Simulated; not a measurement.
# Pt(100) / 1 layer Au(100) / Pt(100): resistance against film thickness

Aim: what a thin film of another metal adds to the resistance, first Pt(100) / 1 layer Au(100) / Pt(100).

Main program and level: unnamed code; plane-wave DFT, LDA, PAW files; ballistic transport by layer matching (Landauer), zero bias; PAW set soft_1.

### Step 1. Set-up

The cell holds 10 atoms: 9 Pt and 1 Au. Cell: a = 2.773 Å, b = 2.773 Å, c = 19.853 Å, α = 90.0°, β = 90.0°, γ = 90.0°. It derives from Pt and Au. Regions: lead, 9 atoms (9 Pt); films, 1 atom (1 Au). The structure is stacked along c, and the current runs across the ab planes.

### Step 2. With 1 layer

The film is laid into the lead at the lead's in-plane lattice, and the cell closes on the lead's own image. The mesh across the current, 26×26, is finer than the density's, because channels open and close sharply across the zone. Energies from -1 to 1 eV in steps of 0.036 eV cover the slope of the Fermi function at 300 K, so the program can form a conductance.

input.yaml reads:

```yaml
crystal:
  lattice:
    - [2.7731313745, 0.0, 0.0]
    - [0.0, 2.7731313745, 0.0]
    - [0.0, 0.0, 19.8531612356]
  atoms:
    - { symbol: Pt, position: [0.0, 0.0, 0.0493850822] }
    - { symbol: Pt, position: [0.5, 0.5, 0.1481552467] }
    - { symbol: Pt, position: [0.0, 0.0, 0.2469254111] }
    - { symbol: Pt, position: [0.5, 0.5, 0.3456955756] }
    - { symbol: Au, position: [0.0, 0.0, 0.4506149178] }
    - { symbol: Pt, position: [0.5, 0.5, 0.55553426] }
    - { symbol: Pt, position: [0.0, 0.0, 0.6543044244] }
    - { symbol: Pt, position: [0.5, 0.5, 0.7530745889] }
    - { symbol: Pt, position: [0.0, 0.0, 0.8518447533] }
    - { symbol: Pt, position: [0.5, 0.5, 0.9506149178] }
kpoints:
  mp_grid: { grid: [13, 13, 2] }
hamiltonian:
  xc: lda
  pseudopotentials: { kind: paw, paw: { folder: soft_1 }, xc_functional: pbe }
scf:
  occupations: { method: fermi_dirac, width: 0.1 }
output:
  transmission: { leads: [[0, 1]], kmesh: [26, 26], e_range: [-1.0, 1.0], de: 0.036 }
  write_potential: true
  write_density: true
  volumetric_format: npy
  elf: true
```

The run is started by

```console
> dft run input.yaml --threads 4 --pin off --max-ram 8192MiB --backend cpu --events-out ev --progress --plain --runs-dir out
```

Numbers of over 12 decimals in the logs are rounded to 6 here.

What it wrote:

```text
Engine: dft, x86_64-unknown-linux-gnu
Pseudopotentials: kind: paw
Pseudopotential: Pt, paw, valence charge 18, recommended cutoff 420 eV (normal), soft_1/Pt.paw
Pseudopotential: Au, paw, valence charge 19, recommended cutoff 420 eV (normal), soft_1/Au.paw
Functional definition: SPW92
  exchange = slater_x
  correlation = pw_c
Crystal: 10 atoms, lattice volume = 152.676 Å³
Basis set: ecut = 420 eV, 3047 PW (Γ)
Bands: 109, of which v1, the nominal top of the filled ones, is band 91 counted from 1 (90 counted from 0)
Symmetry: 16 space group operations
Space group: P4/mmm (ITA 123), of the structure as read, at distance tolerance 5.3e-5 Å
k-points: 56 of 338
Non-local potential: Pt, projectors of the file, l = 0: 3, l = 1: 2, l = 2: 2, l = 3: 1
Non-local potential: Au, projectors of the file, l = 0: 3, l = 1: 2, l = 2: 2, l = 3: 1
PAW form: soft (Blöchl's): semilocal exchange-correlation on the pseudo side does not see the compensation charge
PAW frozen core: Pt, regenerated for the run's functional, and the local potential with it (the file was generated under x = pbe(κ = 0.804, μ = 0.219515), c = pbe(β = 0.066725))
PAW frozen core: Au, regenerated for the run's functional, and the local potential with it (the file was generated under x = pbe(κ = 0.804, μ = 0.219515), c = pbe(β = 0.066725))
PAW one-centre angular grid: Pt, 590 points (default); XC on 64 Gauss nodes
PAW one-centre angular grid: Au, 590 points (default); XC on 64 Gauss nodes
Initial density: superposition of atomic densities (chi_scale 0.1, normalization cell, long waves of neutral atoms (reshape's long-wave potential 3.69 eV rms, cloud 2.72 Å wide))
Initial wavefunctions: pseudopotential atomic-orbital guess
Functional: x = slater, c = lda
SCF iter   1: F=—  HF=-123090.541688 eV  |F-HF|=—  |Δ(HF+E_count)|=         —  Δρ=1.47e-1  dr2=2.07e2  ethr=3.10e-3  ⟨swp⟩=4.9  Hψ=18290  notcnv=0  defer=182
preconditioner: auto → Kerker (q_TF=auto, 2.807 Å⁻¹)  [metal: Δε(μ)=0.015 eV  Ē_g=8.913 eV  σ=0.100 eV  W_gap=0.04  n_scr=60 (ndim 8)  ℏωp=30.2 eV  f_vac=0.000  D(μ)=13.31/eV (n_scr^D=168)]
SCF iter   2: F=—  HF=-123085.533317 eV  |F-HF|=—  |Δ(HF+E_count)|=    5.01e0  Δρ=7.84e-2  dr2=6.63e1  ethr=3.10e-3  ⟨swp⟩=2.0  Hψ=10473  notcnv=0  defer=319
SCF iter   3: F=—  HF=-123083.308417 eV  |F-HF|=—  |Δ(HF+E_count)|=    2.22e0  Δρ=2.19e-2  dr2=1.04e1  ethr=3.10e-3  ⟨swp⟩=2.2  Hψ=9202  notcnv=0  defer=325
SCF iter   4: F=—  HF=-123083.084649 eV  |F-HF|=—  |Δ(HF+E_count)|=   2.24e-1  Δρ=1.31e-2  dr2=5.02e0  ethr=3.10e-3  ⟨swp⟩=1.0  Hψ=7062  notcnv=0  defer=322
SCF iter   5: F=—  HF=-123082.955820 eV  |F-HF|=—  |Δ(HF+E_count)|=   1.29e-1  Δρ=7.95e-3  dr2=1.80e0  ethr=2.78e-3  ⟨swp⟩=1.1  Hψ=5756  notcnv=0  defer=322
SCF iter   6: F=—  HF=-123082.908554 eV  |F-HF|=—  |Δ(HF+E_count)|=   4.73e-2  Δρ=3.61e-3  dr2=3.87e-1  ethr=9.94e-4  ⟨swp⟩=1.7  Hψ=6371  notcnv=0  defer=329
SCF iter   7: F=—  HF=-123082.899766 eV  |F-HF|=—  |Δ(HF+E_count)|=   8.79e-3  Δρ=9.02e-4  dr2=2.70e-2  ethr=2.14e-4  ⟨swp⟩=1.0  Hψ=6493  notcnv=0  defer=363
SCF iter   8: F=—  HF=-123082.899248 eV  |F-HF|=—  |Δ(HF+E_count)|=   5.18e-4  Δρ=1.86e-4  dr2=4.89e-4  ethr=1.49e-5  ⟨swp⟩=1.0  Hψ=5812  notcnv=0  defer=363
SCF iter   9: F=—  HF=-123082.899238 eV  |F-HF|=—  |Δ(HF+E_count)|=   1.01e-5  Δρ=7.73e-5  dr2=1.25e-4  ethr=2.70e-7  ⟨swp⟩=1.2  Hψ=5757  notcnv=0  defer=363
SCF iter  10: F=—  HF=-123082.899231 eV  |F-HF|=—  |Δ(HF+E_count)|=   7.08e-6  Δρ=1.19e-5  dr2=4.27e-7  ethr=6.92e-8  ⟨swp⟩=1.0  Hψ=5748  notcnv=0  defer=363
SCF iter  11: F=—  HF=-123082.899216 eV  |F-HF|=—  |Δ(HF+E_count)|=   1.48e-5  Δρ=3.47e-6  dr2=3.51e-8  ethr=5.52e-11  ⟨swp⟩=10.3  Hψ=20365  notcnv=0
SCF iter  12: F=-123082.899216 eV  HF=-123082.899216 eV  |F-HF|=2.17e-9  |Δ(HF+E_count)|=   5.22e-9  Δρ=9.52e-7  dr2=2.60e-9  ethr=1.94e-11  ⟨swp⟩=1.0  Hψ=14696  notcnv=0
SCF 1 converged in 12 iterations: F = -123082.899216 eV  dr2 = 2.60e-9
  greatest PAW one-centre occupation: 1.001 electrons in one spin orbital (limit 2), on the Au atom at site 4 (counted from 0), in its partial waves of l = 0
transmission: 379 of 3780 steps passed
transmission: 756 of 3780 steps passed
[...]
transmission: 3780 of 3780 steps passed
SCF converged after 12 iterations
Free energy (F): -123082.899216 eV
Harris-Foulkes:  -123082.899216 eV  (|F-HF|=2.17e-9)
Internal energy: -123082.387563 eV  (E = F + TS)
E sigma→0 (E₀):  -123082.643390 eV
Entropy (-TS):   -0.511654 eV (-51.165 meV/atom)
Fermi energy:    22.673646 eV
--- Per-component energies (eV) ---
  E_band       = -1436.350520
  E_kinetic    = 5953.388160
  E_local      = -14613.725751  (includes V_loc(G=0)·N_el)
  E_nonlocal   = 2004.358792
  E_hartree    = 5618.837556
  E_xc         = -2294.852787
  E_vxc        = -2703.216156  (∫ρ·V_xc dr)
  E_paw        = -92308.731124  (= ΣΔE_a)
  E_vpaw       = -3314.842634  (= ΣTr[D̂ρ^β])
  E_aug_tail   = 0.011732  (compensation charges beyond the density's cutoff)
  E_ewald      = -27446.372060
  E_core_change = 4.697919  (= ΣΔE_core)
  E_smearing   = -0.511654  (= −TS)
  E_closure    = -0.000000  (closes the sum)
  Σ components = -123082.899216   (vs F -123082.899216, Δ=0.00e0)
--- Band table (eV; the first three rows and the last of 56) ---
  k-point 0: bands = [... 87 lower, 22.1075, 22.1925, 22.2390, 22.2958, 22.2958, 22.4632, 22.5732, 22.5732, ... 14 higher]
  k-point 1: bands = [... 87 lower, 21.9280, 21.9764, 21.9764, 22.2288, 22.4269, 22.6207, 22.6718, 22.8064, ... 14 higher]
  k-point 2: bands = [... 87 lower, 21.7196, 21.9434, 22.0162, 22.1636, 22.2047, 22.3323, 22.5221, 22.6931, ... 14 higher]
  k-point 55: bands = [... 87 lower, 23.0797, 23.2803, 23.2936, 24.8166, 24.9682, 25.6394, 25.7367, 27.3905, ... 14 higher]
--- Transmission ---
  basis      : 69 plane waves across, 36 finite elements along
  points     : 105, standing for a mesh of 26 x 26
  filling    : by the input's occupations and mesh, since the crystals that have channels conduct as metals do. If one of these is a semiconductor, that mesh has misplaced its level
  energies   : 56 from -1.000000 to 0.980000 eV about the Fermi level, 0.036000 eV apart; the leads are filled to 0.000000 eV, and channels, transmission and decay are at 0.008000 eV
  crystal 0  : Pt1, at the sites [0, 1], period 1.9609 Å, over 17.65 Å; its Hamiltonian steps by up to 4.4 meV
    offset         : up to 0.0000 Å between an atom of the period and one for which it stands
    filled         : 7.4 meV over the level at which it is neutral
    channels       : 2.177515e0 a spin
    conductance    : 2.2100e15 S/m² at 300 K; may be off by some 0.0 % by where its bands' edges are placed, 4.9 % from the k-mesh, 1.2 % from the distance to neutral
    slowest decay  : 0.0276 /Å at (0.4615, 0.3846)
  junction   : crystal 0 to crystal 0, -0.70 to 17.19 Å
    transmission   : 1.137783e0 a spin
    conductance    : 1.1448e15 S/m² at 300 K (1.1767e15 on every other point, 1.1418e15 on every other energy)
    error estimate : 0.3 % from the energy spacing and 0.1 % from band edges of the leads and from resonances (wavevectors taken as independent; lower de), 4.1 % from the k-mesh, 3.0 % from the steps of its leads' Hamiltonians or their offsets (lay more layers), 1.1 % from the distance to neutral
    resistance     : 4.2107e-4 Ω µm² beyond half of each lead's own
```

It took 2.2 min on 4 threads of AMD EPYC 7B13 (Zen 3), shared host; peak memory 1.1 GiB; 7.8 min of CPU time.

The column dr2 measures how far the density is from self-consistency, as an energy; F and HF (Harris–Foulkes) agree once it is small.

Numbers from this step:

- free energy: -123082.8992 eV
- energy at zero smearing: -123082.6434 eV
- Fermi energy: 22.67 eV
- cell area: 7.690 Å²
- step of the lead's potential: 4.4 meV
- ballistic conductance of the lead: 2.21e15 S/m²
- estimated errors of the lead's conductance: 0, 4.9, 1.2 % (band edges, k-mesh, distance from neutral)
- lead conductance per cell: 2.194 G₀
- conductance of the junction: 1.14e15 S/m²
- junction conductance per cell: 1.136 G₀
- estimated errors of the junction's conductance: 0.3, 0.1, 4.1, 3, 1.1 % (energy step, band edges, k-mesh, leads' steps, distance from neutral)
- area resistance that the stack adds (contact term taken off, spin by spin): 0.4211 fΩ m²

Per spin. Transmission, zone mean against energy, zero at the Fermi level:

```
energy (eV)  transmission, zone mean
     -1.000                     1.15
     -0.892                     1.14
     -0.820                     1.22
     -0.712                     1.19
     -0.640                     1.18
     -0.532                     1.24
     -0.424                     1.25
     -0.352                     1.27
     -0.244                     1.26
     -0.208                     1.27
     -0.136                     1.21
     -0.100                     1.25
     -0.064                     1.23
      0.008                     1.14
      0.044                     1.05
      0.116                    0.905
      0.224                    0.819
      0.332                    0.778
      0.404                    0.762
      0.512                    0.755
      0.620                    0.793
      0.692                    0.791
      0.800                    0.803
      0.872                    0.803
      0.980                    0.803
```

Per spin. The open channels, zone mean, lead by energy, zero at the Fermi level:

```csv
energy (eV),"open channels, zone mean, lead"
-1.000,1.95
-0.928,2.01
-0.856,1.98
-0.784,2.01
-0.712,1.91
-0.676,1.96
-0.604,2.02
-0.532,2.14
-0.460,2.15
-0.388,2.26
-0.316,2.37
-0.244,2.39
-0.172,2.46
-0.100,2.47
-0.028,2.34
0.008,2.18
0.080,1.76
0.152,1.53
0.224,1.32
0.296,1.14
0.368,1.14
0.440,1.03
0.512,0.854
0.584,0.889
0.656,0.889
0.692,0.877
0.764,0.859
0.836,0.859
0.908,0.859
0.980,0.859
```

Transmission over k1 and k2. At 0.0080 eV from the Fermi level.

Values, 12 rows by 16 columns, each cell a mean:
```
0.74 0.72 0.62 0.99 1.30 1.01 0.62 0.72 1.10 0.63 0.69 1.22 1.23 0.86 0.54 0.79
0.25 0.79 1.26 1.27 1.26 1.22 1.10 1.18 1.33 1.12 1.13 1.27 1.24 1.31 1.12 0.57
1.27 1.11 1.23 1.42 1.43 1.34 1.13 1.18 1.35 1.09 1.22 1.39 1.43 1.38 1.13 1.17
1.54 0.97 1.23 1.30 1.42 1.44 1.31 1.13 1.12 1.17 1.39 1.44 1.39 1.20 1.17 1.18
1.25 0.45 1.12 1.06 1.17 1.32 1.42 1.39 1.43 1.40 1.40 1.25 1.14 1.01 0.92 0.69
0.59 1.11 1.29 1.33 1.24 1.10 1.41 1.63 1.93 1.54 1.31 1.09 1.30 1.31 1.27 0.94
0.80 0.71 1.16 1.15 1.12 1.17 1.39 1.44 1.64 1.44 1.33 1.11 1.14 1.12 1.06 0.66
1.47 0.59 1.16 1.16 1.33 1.42 1.40 1.27 1.26 1.31 1.44 1.39 1.29 1.07 1.00 0.86
1.50 1.19 1.25 1.37 1.44 1.41 1.23 1.12 1.20 1.10 1.33 1.44 1.43 1.30 1.22 1.33
0.82 0.99 1.26 1.41 1.36 1.21 1.05 1.17 1.35 1.07 1.10 1.28 1.39 1.39 1.14 0.91
0.16 0.68 1.06 1.11 1.19 0.99 0.74 1.04 1.31 0.84 0.76 1.16 1.13 1.14 0.93 0.54
1.41 0.56 0.22 1.00 1.46 1.45 1.18 0.69 0.67 0.88 1.31 1.49 1.37 0.65 0.19 0.89
```
Columns: k1 (b1) from -0.5 to 0.462; rows upwards: k2 (b2) from -0.5 to 0.462.

Open channels over k1 and k2. At 0.0080 eV from the Fermi level.

Ten even steps from '0' (0.00) to '9' (4.00):
```
52207799995559555999977022
02277775500059500055777722
00755557555599955557555570
57755555522277722255555577
97755555552277722555555577
99755555555277725555555579
99575555555577755555555759
99555555555555555555555559
99052555555555555555552509
95052255555555555555522505
55052225555555555555222505
55597777555557555557777955
59997777555579755557777999
55597777555557555557777955
55052225555555555555222505
95052255555555555555522505
99052555555555555555552509
99555555555555555555555559
99575555555577755555555759
99755555555277725555555579
97755555552277722555555577
57755555522277722255555577
00755557555599955557555570
02277775500059500055777722
52207799995559555999977022
95005999999555559999995005
```
Columns: k1 (b1) from -0.5 to 0.462; rows upwards: k2 (b2) from -0.5 to 0.462.

Electrostatic potential energy in the ca plane at fractional y = 0.000, with atoms of Pt and Au within 0.2 Å of it. With pseudopotentials it is smooth inside the atoms' cores, unlike the true potential.

Ten even steps from '0' (-48 eV) to '9' (26 eV), each cell a mean:
```
62002799999610027999997422379999983001599999
85225899999842258999998644589999996324799999
98778999999987789999999877899999998778999999
99999999999999999999999999999999999999999999
99889999999998899999999988999999999889999999
96446999999864479999999755699999997546899999
73003799999720038999997433479999984102699999
61001699999500017999996322369999972000599999
```
Columns run along c (16.0 Å, from fractional 0.00 to 0.81 of the cell; values clipped at the 3rd and 97th percentile), rows up along a (2.8 Å). Atoms in or near the plane, at fractional coordinates: Pt at (0.05, 0.00), Pt at (0.25, 0.00), Au at (0.45, 0.00), Pt at (0.65, 0.00).

ELF in the ca plane at fractional y = 0.000, with atoms of Pt and Au within 0.2 Å of it. It is the smooth field of the valence electrons, not physical close to the nuclei.

Ten even steps from '0' (0.12) to '9' (0.76), each cell a mean:
```
46776410001467763100013688641000136776520001
24664211111246542111112455421111123565211111
12332111111123321112111233211121112332111111
12222112221122211122211111111222111222112221
11221112221122211122211122111222111222112221
23553211111235431111112345321111113453211111
35665310001366653100013577531000125666411001
47777410001577774100014699641000136777520001
```
Columns run along c (16.0 Å, from fractional 0.00 to 0.81 of the cell), rows up along a (2.8 Å). Atoms in or near the plane, at fractional coordinates: Pt at (0.05, 0.00), Pt at (0.25, 0.00), Au at (0.45, 0.00), Pt at (0.65, 0.00).

Valence density in the ca plane at fractional y = 0.000, with atoms of Pt and Au within 0.2 Å of it. It is the smooth field of the valence electrons, not physical close to the nuclei.

Values in units of 1e0 e/Å³, 5 rows by 16 columns, each cell a mean:
```
3.9 5.3 0.3 0.2 4.3 4.9 0.3 0.2 4.0 6.1 0.3 0.2 3.2 6.0 0.4 0.2
0.8 1.0 0.3 0.3 0.8 0.9 0.3 0.3 0.8 1.1 0.3 0.3 0.7 1.1 0.3 0.3
0.4 0.4 0.3 0.3 0.4 0.4 0.3 0.3 0.3 0.4 0.3 0.3 0.3 0.4 0.3 0.3
1.6 2.1 0.3 0.3 1.7 2.0 0.3 0.2 1.6 2.3 0.3 0.3 1.3 2.4 0.3 0.3
5.1 6.8 0.3 0.2 5.6 6.3 0.3 0.2 5.4 8.2 0.3 0.2 4.1 7.7 0.4 0.2
```
Columns run along c (16.0 Å, from fractional 0.00 to 0.81 of the cell), rows up along a (2.8 Å). Atoms in or near the plane, at fractional coordinates: Pt at (0.05, 0.00), Pt at (0.25, 0.00), Au at (0.45, 0.00), Pt at (0.65, 0.00).

The lead's potential steps by 4.4 meV from period to period, small in itself. The program estimates the junction's conductance to 4.1 % from the k-mesh, 1.1 % from the leads' distance from neutral and 3 % from their steps.

By hand: 1/G − 1/G_lead = 1/1.145 − 1/2.21 = 0.421 fΩ m² with G in 10¹⁵ S/m².

### Step 3. With 3 layers, k-mesh 13×13×1, film layers 3

The stack now holds 3 film layers; the k-mesh follows the cell, and the energies span -0.27 to 0.27 eV.

System of this step: Pt(100) / 3 layers Au(100) / Pt(100). The cell holds 12 atoms: 9 Pt and 3 Au. Its edges and angles: a = 2.773 Å, b = 2.773 Å, c = 24.263 Å, α = 90.0°, β = 90.0°, γ = 90.0°. It derives from Pt and Au. Regions: lead, 9 atoms (9 Pt); films, 3 atoms (3 Au). The structure is stacked along c, and the current runs across the ab planes.

input.yaml reads:

```yaml
crystal:
  lattice:
    - [2.7731313745, 0.0, 0.0]
    - [0.0, 2.7731313745, 0.0]
    - [0.0, 0.0, 24.2632837069]
  atoms:
    - { symbol: Pt, position: [0.0, 0.0, 0.0404087926] }
    - { symbol: Pt, position: [0.5, 0.5, 0.1212263779] }
    - { symbol: Pt, position: [0.0, 0.0, 0.2020439632] }
    - { symbol: Pt, position: [0.5, 0.5, 0.2828615485] }
    - { symbol: Au, position: [0.0, 0.0, 0.3687106299] }
    - { symbol: Au, position: [0.5, 0.5, 0.4595912074] }
    - { symbol: Au, position: [0.0, 0.0, 0.5504717849] }
    - { symbol: Pt, position: [0.5, 0.5, 0.6363208663] }
    - { symbol: Pt, position: [0.0, 0.0, 0.7171384515] }
    - { symbol: Pt, position: [0.5, 0.5, 0.7979560368] }
    - { symbol: Pt, position: [0.0, 0.0, 0.8787736221] }
    - { symbol: Pt, position: [0.5, 0.5, 0.9595912074] }
kpoints:
  mp_grid: { grid: [13, 13, 1] }
hamiltonian:
  xc: lda
  pseudopotentials: { kind: paw, paw: { folder: soft_1 }, xc_functional: pbe }
scf:
  occupations: { method: fermi_dirac, width: 0.1 }
output:
  transmission:
    leads: [[0, 1]]
    kmesh: [26, 26]
    e_range: [-0.27, 0.27]
    de: 0.036
  write_potential: true
  write_density: true
  volumetric_format: npy
```

What it wrote:

```text
[...]
Crystal: 12 atoms, lattice volume = 186.591 Å³
Basis set: ecut = 420 eV, 3709 PW (Γ)
Bands: 132, of which v1, the nominal top of the filled ones, is band 110 counted from 1 (109 counted from 0)
Symmetry: 16 space group operations
[...]
k-points: 28 of 169
[...]
--- Transmission ---
  basis      : 69 plane waves across, 41 finite elements along
  points     : 105, standing for a mesh of 26 x 26
[...]
filled         : 4.0 meV over the level at which it is neutral
    channels       : 2.165680e0 a spin
[...]
slowest decay  : 0.0269 /Å at (0.4615, 0.3846)
  junction   : crystal 0 to crystal 0, -0.70 to 21.60 Å
    transmission   : 6.867813e-1 a spin
[...]
resistance     : 9.8373e-4 Ω µm² beyond half of each lead's own
[key lines of the parts left out:]
SCF converged after 13 iterations
Free energy (F): -148815.663893 eV
Fermi energy:    22.225361 eV
```

It took 74 s on 4 threads; peak memory 1.1 GiB; 4.3 min of CPU time.

This step gave:

```yaml
free_energy: -148815.6639 eV
energy_at_zero_smearing: -148815.4031 eV
fermi_energy: 22.23 eV
step_of_the_lead_s_potential: 5 meV
ballistic_conductance_of_the_lead: 2.22e15 S/m²
estimated_errors_of_the_lead_s_conductance: 0, 4.9, 0.6 % (band edges, k-mesh, distance from neutral)
lead_conductance_per_cell: 2.206 G₀
conductance_of_the_junction: 6.98e14 S/m²
junction_conductance_per_cell: 0.6923 G₀
estimated_errors_of_the_junction_s_conductance: 0.6, 0, 3.8, 3.9, 0.2 % (energy step, band edges, k-mesh, leads' steps, distance from neutral)
area_resistance_that_the_stack_adds_contact_term_taken_off_spin_by_spin: 0.9837 fΩ m²
```

Per spin. Transmission, zone mean against energy, zero at the Fermi level:

```csv
energy (eV),"transmission, zone mean"
-0.270,0.722
-0.234,0.741
-0.198,0.745
-0.162,0.719
-0.126,0.682
-0.090,0.724
-0.054,0.714
-0.018,0.699
0.018,0.687
0.054,0.670
0.090,0.661
0.126,0.667
0.162,0.671
0.198,0.669
0.234,0.668
0.270,0.678
```

The conductance of the junction is 7.0e14 S/m², 39 % under the 1.1e15 S/m² of the last finished run.

(Continued in part 2 of 3.)

[Logs are printed without paths, hosts, clocks, repeated set-up lines and the standing remarks that a program may print on its own settings, such as how far it seeks lower states.]

[Hosts, paths, dates, database ids (printed as entryN), source tags and the programs' standing remarks are cut or masked in the printed files.]
